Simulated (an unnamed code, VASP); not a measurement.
# SbTeCl (1T-SbTeCl bilayer, AA): VASP beside the unnamed code

Aim: how closely do two programs agree when they are given the same cell, functional and k mesh? Of the first pair: The structure shown is the start of the unnamed-code relaxation below; VASP solves that cell, so the two are compared at the walk's first step.

Program: the unnamed code. Level of theory: plane waves, with VASP 6.6.1 beside it; PBE with D3(BJ). Results are calculated unless marked as measured.

**1. Set-up**

The cell holds 6 atoms: 2 Cl, 2 Sb and 2 Te. Cell: a = 4.120 Å, b = 4.120 Å, c = 41.716 Å, α = 90.0°, β = 90.0°, γ = 120.0°. Vacuum lies along c. The height across the vacuum is the one that the program set for its solve, not the one typed.

**2. The unnamed code: relaxation, PBE with D3(BJ)**

The unnamed code runs on its default PAW (the set named soft_2) files.

The two programs are compared at the cell with which this relaxation starts, whose forces are those of its first step.

input.yaml

```yaml
crystal:
  lattice:
    - [4.12, 0.0, 0.0]
    - [-2.06, 3.5680246636, 0.0]
    - [0.0, 0.0, 22.9578704727]
  atoms:
    - { symbol: Cl, position: [0.6666666667, 0.3333333333, 0.3049063287] }
    - { symbol: Sb, position: [0.0, 0.0, 0.3565933529] }
    - { symbol: Te, position: [0.3333333333, 0.6666666667, 0.4303071249] }
    - { symbol: Cl, position: [0.6666666667, 0.3333333333, 0.5696928751] }
    - { symbol: Sb, position: [0.0, 0.0, 0.6213798995] }
    - { symbol: Te, position: [0.3333333333, 0.6666666667, 0.6950936713] }
  periodic: [true, true, false]
kpoints:
  mp_grid: { grid: [9, 9, 1] }
hamiltonian:
  xc: pbe
  dispersion: d3bj
scf:
  occupations: { method: fermi_dirac, width: 0.05 }
relax:
  f_tol: 0.01
  max_steps: 90
  cell: {}
```

Launch:

```sh
> dft run input.yaml --threads 4 --pin off --max-ram 8192MiB --backend cpu --events-out ev --progress --plain --runs-dir out
```

Numbers of over 12 decimals in the logs are rounded to 6 here.

The program printed:

```text
Warning: crystal.periodic: the lattice vector that does not repeat stood 0.000° off the slab's normal, 22.958 Å along it as the deck builds it. The run solves the slab on a vector along the normal, 41.716 Å long, with every atom where it was (on the deck's vector they left 14.00 Å outside them, and the widest stretch free of ions among them is 3.20 Å). A fractional position that the run reports is one of the run's ce [...]
crystal.periodic: the lattice vector that does not repeat stood 0.000° off the slab's normal, 22.958 Å along it as the deck builds it. The run solves the slab on a vector along the normal, 41.716 Å long, with every atom where it was (on the deck's vector they left 14.00 Å outside them, and the widest stretch free of ions among them is 3.20 Å). A fractional position that the run reports is one of the run's cell, which [...]
Engine: dft, x86_64-unknown-linux-gnu
Pseudopotentials: kind: paw
Pseudopotential: Cl, paw, valence charge 7, recommended cutoff 420 eV (normal), Cl.paw
Pseudopotential: Sb, paw, valence charge 15, recommended cutoff 420 eV (normal), Sb.paw
Pseudopotential: Te, paw, valence charge 16, recommended cutoff 420 eV (normal), Te.paw
Functional definition: PBE
  parameter kappa = 0.804
  parameter beta = 0.066725
  exchange = pbe_x(kappa = kappa, mu = beta*pi^2/3)
  correlation = pbe_c(beta = beta)
Crystal: 6 atoms, lattice volume = 613.232 Å³
Basis set: ecut = 420 eV, 11839 PW (Γ), exchange–correlation on 60×60×576 points (8 copies of the dense FFT grid, shifted against one another)
Bands: 46, of which v1, the nominal top of the filled ones, is band 38 counted from 1 (37 counted from 0)
Symmetry: 6 space group operations
Space group: P3m1 (ITA 156), of the structure as read, at distance tolerance 8.5e-5 Å
k-points: 12 of 81 (time reversal used)
Non-local potential: Cl, projectors of the file, l = 0: 2, l = 1: 2, l = 2: 2
Non-local potential: Sb, projectors of the file, l = 0: 2, l = 1: 2, l = 2: 2, l = 3: 2
Non-local potential: Te, projectors of the file, l = 0: 2, l = 1: 2, l = 2: 2, l = 3: 2
PAW form: soft (Blöchl's): semilocal exchange-correlation on the pseudo side does not see the compensation charge
PAW one-centre angular grid: Cl, 110 points (default); XC on 64 Gauss nodes
PAW one-centre angular grid: Sb, 590 points (default); XC on 64 Gauss nodes
PAW one-centre angular grid: Te, 590 points (default); XC on 64 Gauss nodes
[...]
Crystal: 6 atoms, lattice volume = 620.380 Å³
iter 1 solved again at ethr=1.16e-5 eV; its pass at ethr=3.10e-3 eV (dr2=8.84e-3 eV) is discarded
SCF iter   1: F=—  HF=-29092.305404 eV  |F-HF|=—  |Δ(HF+E_count)|=         —  Δρ=5.21e-4  dr2=8.96e-3  ethr=1.16e-5  ⟨swp⟩=2.1  Hψ=2821  notcnv=0
preconditioner: auto → Resta (q_TF=auto, 1.923 Å⁻¹)  ε∞=2.0  [insulator: Δε(μ)=0.639 eV  Ē_g=8.792 eV  σ=0.050 eV  W_gap=0.99  n_scr=90 (ndim 8)  ℏωp=8.9 eV  f_vac=0.688  D(μ)=0.01/eV (n_scr^D=0)  ε∞_Penn≈2.0  vacuum switching on, ρ_ref=5.6e-3 e/Å³]
SCF iter   2: F=—  HF=-29092.307628 eV  |F-HF|=—  |Δ(HF+E_count)|=   2.22e-3  Δρ=7.26e-4  dr2=4.03e-2  ethr=1.16e-5  ⟨swp⟩=3.6  Hψ=1013  notcnv=0  recentre
SCF iter   3: F=—  HF=-29092.304691 eV  |F-HF|=—  |Δ(HF+E_count)|=   2.94e-3  Δρ=3.30e-4  dr2=1.78e-3  ethr=1.16e-5  ⟨swp⟩=2.5  Hψ=772  notcnv=0  defer=1
SCF iter   4: F=—  HF=-29092.304582 eV  |F-HF|=—  |Δ(HF+E_count)|=   1.09e-4  Δρ=1.17e-4  dr2=1.48e-4  ethr=2.34e-6  ⟨swp⟩=1.7  Hψ=742  notcnv=0  defer=4
SCF iter   5: F=—  HF=-29092.304711 eV  |F-HF|=—  |Δ(HF+E_count)|=   1.29e-4  Δρ=6.33e-5  dr2=1.23e-4  ethr=1.95e-7  ⟨swp⟩=3.2  Hψ=907  notcnv=0  defer=4
SCF iter   6: F=—  HF=-29092.304704 eV  |F-HF|=—  |Δ(HF+E_count)|=   7.05e-6  Δρ=2.52e-5  dr2=3.65e-6  ethr=1.62e-7  ⟨swp⟩=2.0  Hψ=635  notcnv=0  defer=4
SCF iter   7: F=-29092.304704 eV  HF=-29092.304704 eV  |F-HF|=2.20e-7  |Δ(HF+E_count)|=   1.87e-7  Δρ=6.09e-6  dr2=5.44e-7  ethr=7.89e-10  ⟨swp⟩=5.0  Hψ=2906  notcnv=0
SCF 4 converged in 7 iterations: F = -29092.304704 eV  dr2 = 5.44e-7
relax step   4: F+E_penalty+E_count = -29092.30470356 eV  Δ(F+E_penalty+E_count) = -2.122e-3 eV  max|allowed force component| = 1.397e-2 eV/Å  Δτ_max = 0.0288 Å  P = -0.025 N/m  Ω = 620.380 Å³  energy of the carried Pulay correction = -3.085e-4 eV  fix = [c, alpha, beta]  reactions: c -0.000 N/m  (7 SCF iters, dr2 threshold 6.00e-7 eV, accepted)
[...]
relax step   5: F+E_penalty+E_count = -29092.30475072 eV  Δ(F+E_penalty+E_count) = -4.715e-5 eV  max|allowed force component| = 1.575e-3 eV/Å  Δτ_max = 0.0047 Å  P = -0.015 N/m  Ω = 620.083 Å³  energy of the carried Pulay correction = -2.957e-4 eV  fix = [c, alpha, beta]  reactions: c -0.000 N/m  (7 SCF iters, dr2 threshold 1.22e-8 eV, accepted)
[...]
relax step   6: F+E_penalty+E_count = -29092.30503107 eV  Δ(F+E_penalty+E_count) = -2.804e-4 eV  max|allowed force component| = 1.582e-3 eV/Å  Δτ_max = 0.0000 Å  P = -0.018 N/m  Ω = 620.083 Å³  fix = [c, alpha, beta]  reactions: c -0.000 N/m  stress off target by 1.85e-2 N/m on what of the cell is left free  SCF on the basis re-selected at this cell (its energy is not comparable with the rows above)  (9 SCF iters)
basis re-selected at this cell: Δ(F+E_penalty+E_count) = -2.804e-4 eV, ΔP = -0.004 N/m vs the last step (what re-selecting the basis moved, of the pressure what is left beyond the Pulay correction that the steps carried, after the strain that the cell walked since its last selection, with what the two solves' SCF thresholds leave and, on support functions, any second-order correction that the steps lacked; it is no m [...]
SCF converged after 9 iterations
Free energy (F): -29092.305031 eV
Harris-Foulkes:  -29092.305031 eV  (|F-HF|=1.18e-8)
Internal energy: -29092.304898 eV  (E = F + TS)
E sigma→0 (E₀):  -29092.304965 eV
Entropy (-TS):   -0.000133 eV (-0.022 meV/atom)
Fermi energy:    -5.177578 eV
--- Per-component energies (eV) ---
  E_band       = -1936.644779
  E_kinetic    = 1093.136485
  E_local      = -235357.973051  (includes V_loc(G=0)·N_el)
  E_nonlocal   = 157.925477
  E_hartree    = 117273.397429
  E_xc         = -738.581755
  E_vxc        = -642.811086  (∫ρ·V_xc dr)
  E_paw        = -19788.933923  (= ΣΔE_a)
  E_vpaw       = -1733.716732  (= ΣTr[D̂ρ^β])
  E_aug_tail   = -0.000204  (compensation charges beyond the density's cutoff)
  E_ewald      = 108270.439250
  E_disp       = -1.714606  (pairwise vdW)
  E_smearing   = -0.000133  (= −TS)
  E_closure    = 0.000000  (closes the sum)
  Σ components = -29092.305031   (vs F -29092.305031, Δ=0.00e0)
--- Forces (eV/Å), atoms counted from 1 ---
  atom   1  Cl     0.00000000     0.00000000     0.00120577
  atom   2  Sb    -0.00000000    -0.00000000    -0.00121959
  atom   3  Te    -0.00000000    -0.00000000    -0.00122836
  atom   4  Cl     0.00000000     0.00000000     0.00158193
  atom   5  Sb    -0.00000000    -0.00000000     0.00044566
  atom   6  Te    -0.00000000    -0.00000000    -0.00078518
  max |Σ_I F_I| component: 2.35e-7 eV/Å
--- 2D stress c σ (N/m, compression-positive) ---
       -0.018469       0.000000      -0.000000
        0.000000      -0.018469       0.000000
       -0.000000       0.000000      -0.000000
  P = ½ c Tr σ = -0.0185 N/m
--- Relaxed structure (5 steps of the walk, 5 accepted, 1 SCFs on fresh bases) ---
  F+E_penalty+E_count = -29092.30503107 eV   max|allowed force component| = 1.582e-3 eV/Å   (the final SCF, on the basis selected at the relaxed cell)
  cell:  # Å, volume = 620.0827 Å³
    - [4.142948, 0.0, 0]
    - [-2.071474, 3.587898, 0]
    - [0, 0, 41.715741]
  atoms:
    - { symbol: Cl, position: [0.666667, 0.333333, 0.158257] }
    - { symbol: Sb, position: [5.668268378003662e-19, 0, 0.196626] }
    - { symbol: Te, position: [0.333333, 0.666667, 0.238555] }
    - { symbol: Cl, position: [0.666667, 0.333333, 0.309047] }
    - { symbol: Sb, position: [7.91596745511779e-18, 0, 0.347252] }
    - { symbol: Te, position: [0.333333, 0.666667, 0.389163] }
```

It took 27 s on 4 threads of Intel Xeon Platinum 8559C (Emerald Rapids), shared host; peak memory 1.2 GiB.

**3. VASP: single point, PBE with D3(BJ), start cell, pair 1**

The same cell, functional, mesh and smearing now go to VASP, with its own data sets.

Lines of VASP's logs that name or quote its potential files are left out.

INCAR

```
SYSTEM = SbTeCl
PREC = Accurate
ENCUT = 400
EDIFF = 1E-06
NELM = 120
ISMEAR = -1
SIGMA = 0.05
LREAL = .FALSE.
ALGO = Normal
GGA = PE
IVDW = 12
NBANDS = 24
LORBIT = 11
LWAVE = .FALSE.
LCHARG = .FALSE.
ISIF = 2
LDIPOL = .TRUE.
IDIPOL = 3
DIPOL = 0.5 0.5 0.273
LVHAR = .TRUE.
LASPH = .TRUE.
GGA_COMPAT = .FALSE.
EFERMI = MIDGAP
NELMDL = -8
KPAR = 2
```

POSCAR

```
SbTeCl
1.0
    4.1200000000      0.0000000000      0.0000000000
   -2.0600000000      3.5680250000      0.0000000000
    0.0000000000      0.0000000000     41.7157410000
Cl Sb Te
2 2 2
Direct
    0.6666667134      0.3333334268      0.1678023651
    0.6666667134      0.3333334268      0.3135251751
    0.0000000000      0.0000000000      0.1962478384
    0.0000000000      0.0000000000      0.3419706484
    0.3333332866      0.6666665732      0.2368155225
    0.3333332866      0.6666665732      0.3825383325
```

KPOINTS

```
Automatic mesh
0
Gamma
9 9 1
0 0 0
```

The projector-augmented-wave data sets are Cl, Sb and Te (PBE family, release 64).

Launch:

```sh
> mpirun -np 2 vasp_std
```

The program printed:

```text
[banner, memory and clock lines left out]
running    2 mpi-ranks, on    1 nodes
 distrk:  each k-point on    1 cores,    2 groups
 distr:  one band on    1 cores,    1 groups

 POSCAR found type information on POSCAR ClSbTe
 POSCAR found :  3 types and       6 ions
 LDA part: xc-table for (Slater+PW92), standard interpolation
 POSCAR, INCAR and KPOINTS ok, starting setup
 FFT: planning ... GRIDC
 FFT: planning ... GRID_SOFT
 FFT: planning ... GRID
 WAVECAR not read
 entering main loop
       N       E                     dE             d eps       ncg     rms          rms(c)
DAV:   1     0.282294002327E+03    0.28229E+03   -0.93101E+03   576   0.840E+02
DAV:   2     0.298892347909E+02   -0.25240E+03   -0.24646E+03   888   0.178E+02
DAV:   3    -0.183971084971E+02   -0.48286E+02   -0.47829E+02   728   0.864E+01
DAV:   4    -0.204266954500E+02   -0.20296E+01   -0.20174E+01   752   0.227E+01
DAV:   5    -0.204851322985E+02   -0.58437E-01   -0.58423E-01   784   0.402E+00
DAV:   6    -0.204861217357E+02   -0.98944E-03   -0.98937E-03   760   0.481E-01
DAV:   7    -0.204861659442E+02   -0.44208E-04   -0.44208E-04   816   0.959E-02
DAV:   8    -0.204861678301E+02   -0.18859E-05   -0.18859E-05   704   0.168E-02    0.123E+01
DAV:   9    -0.200538618621E+02    0.43231E+00   -0.85242E-01   600   0.504E+00    0.810E+00
DAV:  10    -0.200796601955E+02   -0.25798E-01   -0.58586E-01   664   0.426E+00    0.170E+00
DAV:  11    -0.200539673192E+02    0.25693E-01   -0.14144E-01   656   0.231E+00    0.988E-01
DAV:  12    -0.200541800925E+02   -0.21277E-03   -0.44823E-02   600   0.104E+00    0.435E-01
DAV:  13    -0.200545980278E+02   -0.41794E-03   -0.38176E-03   680   0.436E-01    0.146E-01
DAV:  14    -0.200545873267E+02    0.10701E-04   -0.20251E-03   664   0.247E-01    0.897E-02
[...]
DAV:  18    -0.200546433195E+02   -0.72006E-05   -0.20885E-06   560   0.747E-03    0.292E-03
DAV:  19    -0.200546530430E+02   -0.97234E-05   -0.95174E-07   488   0.504E-03    0.230E-03
DAV:  20    -0.200546601204E+02   -0.70775E-05   -0.34593E-07   480   0.258E-03    0.170E-03
DAV:  21    -0.200546681114E+02   -0.79909E-05   -0.22263E-07   448   0.171E-03    0.104E-03
DAV:  22    -0.200546759162E+02   -0.78048E-05   -0.36192E-07   448   0.156E-03    0.634E-04
DAV:  23    -0.200546802392E+02   -0.43230E-05   -0.13568E-07   480   0.120E-03    0.638E-04
DAV:  24    -0.200546821133E+02   -0.18741E-05   -0.67674E-08   448   0.759E-04    0.361E-04
DAV:  25    -0.200546827356E+02   -0.62235E-06   -0.80180E-09   288   0.383E-04
   1 F= -.21855785E+02 E0= -.21855785E+02  d E =-.145775E-06
```

From OUTCAR (step 3):

```text
ion  position               nearest neighbor table
   1  0.667  0.333  0.168-   3 2.66   3 2.66   3 2.66
   2  0.667  0.333  0.314-   4 2.66   4 2.66   4 2.66
   3  0.000  0.000  0.196-   1 2.66   1 2.66   1 2.66   5 2.92   5 2.92   5 2.92
   4  0.000  0.000  0.342-   2 2.66   2 2.66   2 2.66   6 2.92   6 2.92   6 2.92
   5  0.333  0.667  0.237-   3 2.92   3 2.92   3 2.92
   6  0.333  0.667  0.383-   4 2.92   4 2.92   4 2.92

  LATTYP: Found a hexagonal cell.
 ALAT       =     4.1200000000
 C/A-ratio  =    10.1251798544

 Subroutine GETGRP returns: Found  6 space group operations
 (whereof  6 operations were pure point group operations)

The static configuration has the point symmetry C_3v.

 Found     12 irreducible k-points:

   k-points           NKPTS =     12   k-points in BZ     NKDIM =     12   number of bands    NBANDS=     24

   dimension x,y,z NGX =    28 NGY =   28 NGZ =  280
   dimension x,y,z NGXF=    56 NGYF=   56 NGZF=  560

   ENCUT  =  400.0 eV  29.40 Ry    5.42 a.u.   6.72  6.72 68.03*2*pi/ulx,y,z

   NELECT =      36.0000    total number of electrons

 k-points in reciprocal lattice and weights: Automatic mesh
   0.00000000  0.00000000  0.00000000       0.012
   0.11111111  0.00000000  0.00000000       0.074
   0.22222222  0.00000000  0.00000000       0.074
   0.33333333  0.00000000  0.00000000       0.074
   0.44444444  0.00000000  0.00000000       0.074
   0.11111111  0.11111111  0.00000000       0.074
   0.22222222  0.11111111  0.00000000       0.148
   0.33333333  0.11111111  0.00000000       0.148
   0.44444444  0.11111111  0.00000000       0.074
   0.22222222  0.22222222  0.00000000       0.074
   0.33333333  0.22222222  0.00000000       0.148
   0.33333333  0.33333333  0.00000000       0.025

 dipolmoment           0.000000      0.000000     -0.015873 electrons x Angstroem

 average (electrostatic) potential at core
       1 -98.2275       2 -98.3698       3 -95.2604       4 -95.3850       5 -96.1505
       6 -96.2701

 E-fermi :  -1.9629

 k-point     1 :       0.0000    0.0000    0.0000
  band No.  band energies     occupation
    ...
     14      -3.2931      2.00000
     15      -3.2931      2.00000
     16      -3.1694      2.00000
     17      -3.1694      2.00000
     18      -3.0603      2.00000
     19      -1.3394      0.00001
     20      -1.1415      0.00000
     21      -0.2321      0.00000
     22      -0.2321      0.00000
     23      -0.0524      0.00000
    ...

 k-point     2 :       0.1111    0.0000    0.0000
  band No.  band energies     occupation
    ...
     14      -3.8098      2.00000
     15      -3.3598      2.00000
     16      -3.2360      2.00000
     17      -3.1741      2.00000
     18      -2.9100      2.00000
     19      -0.7781      0.00000
     20      -0.5971      0.00000
     21      -0.1301      0.00000
     22      -0.0179      0.00000
     23       0.0818      0.00000
    ...

 k-point     3 :       0.2222    0.0000    0.0000
  band No.  band energies     occupation
    ...
     14      -4.1487      2.00000
     15      -3.5287      2.00000
     16      -3.3933      2.00000
     17      -2.9762      2.00000
     18      -2.8077      2.00000
     19      -0.8485      0.00000
     20      -0.5618      0.00000
     21       0.4897      0.00000
     22       0.6726      0.00000
     23       0.9068      0.00000
    ...

 Edisp (eV)   -1.80110

  Total       7.49299     7.49299     6.53152    -0.00000    -0.00000     0.00000
  in kB      19.57676    19.57676    17.06475    -0.00000    -0.00000     0.00000
  external pressure =       18.74 kB  Pullay stress =        0.00 kB

  energy-cutoff  :      400.00
  volume of cell :      613.23
      direct lattice vectors                 reciprocal lattice vectors
     4.120000000  0.000000000  0.000000000     0.242718447  0.140133547  0.000000000
    -2.060000000  3.568025000  0.000000000     0.000000000  0.280267095  0.000000000
     0.000000000  0.000000000 41.715741000     0.000000000  0.000000000  0.023971766

 POSITION                                       TOTAL-FORCE (eV/Angst)
 -----------------------------------------------------------------------------------
      2.06000      1.18934      7.00000        -0.000000      0.000000     -1.807616
      2.06000      1.18934     13.07894         0.000000     -0.000000     -1.779001
      0.00000      0.00000      8.18662        -0.000000      0.000000      1.041832
      0.00000      0.00000     14.26556        -0.000000      0.000000      0.945577
      0.00000      2.37868      9.87894        -0.000000      0.000000      0.830047
      0.00000      2.37868     15.95787        -0.000000      0.000000      0.769160
 -----------------------------------------------------------------------------------
    total drift:                                0.000000     -0.000457     -0.000015

  FREE ENERGIE OF THE ION-ELECTRON SYSTEM (eV)
  ---------------------------------------------------
  free  energy   TOTEN  =       -21.8557847542 eV

  energy  without entropy=      -21.8557846084  energy(sigma->0) =      -21.85578468

 vacuum level on the upper side and lower side of the slab         2.856         3.052

 total charge
# of ion       s       p       d       tot
------------------------------------------
    1        1.618   3.515   0.000   5.133
    2        1.620   3.512   0.000   5.132
    3        1.341   0.915   0.074   2.331
    4        1.341   0.915   0.074   2.331
    5        1.392   1.967   0.029   3.387
    6        1.390   1.967   0.028   3.385
--------------------------------------------------
tot          8.703  12.793   0.205  21.700

[... 3 further parts left out ...]
```

[end of part 1 of 2]

[Lines on the potential files, build, host, timing and source positions are cut from VASP's logs without a mark.]

[Logs are printed without paths, hosts, clocks, repeated set-up lines and the standing remarks that a program may print on its own settings, such as how far it seeks lower states.]

[Hosts, paths, dates, database ids (printed as entryN), source tags and the programs' standing remarks are cut or masked in the printed files.]

[VASP runs that did not converge can be left out without a line of their own.]
